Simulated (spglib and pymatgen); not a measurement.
## ErCrB₄ in Pbam

Space group Pbam (No. 55); a = 5.9076 Å, b = 11.4195 Å, c = 3.4272 Å, α = β = γ = 90.00°

```
atom  site  symmetry       x       y       z
----  ----  --------  ------  ------  ------
Er      4h       ..m  0.1243  0.3489  0.5000
Cr      4h       ..m  0.1268  0.0829  0.5000
B       4g       ..m  0.4748  0.3082  0.0000
B       4g       ..m  0.2830  0.1849  0.0000
B       4g       ..m  0.3634  0.0321  0.0000
B       4g       ..m  0.3864  0.4531  0.0000
```

How many optical modes are there at Γ, of which symmetry, and which show in IR and Raman spectra?

Point group mmm, 24 atoms in the primitive cell, 72 modes. Γ = 12Ag + 12B1g + 6B2g + 6B3g + 6Au + 6B1u + 12B2u + 12B3u. Acoustic: B1u + B2u + B3u. IR active: 5B1u + 11B2u + 11B3u. Raman active: 12Ag + 12B1g + 6B2g + 6B3g. Silent: 6Au. (Labels as in phonopy's character tables, standard setting.)

Coordinates from mp-985700 of the Materials Project (computed, not measured). (spglib and pymatgen; tolerance 0.01 Å.)
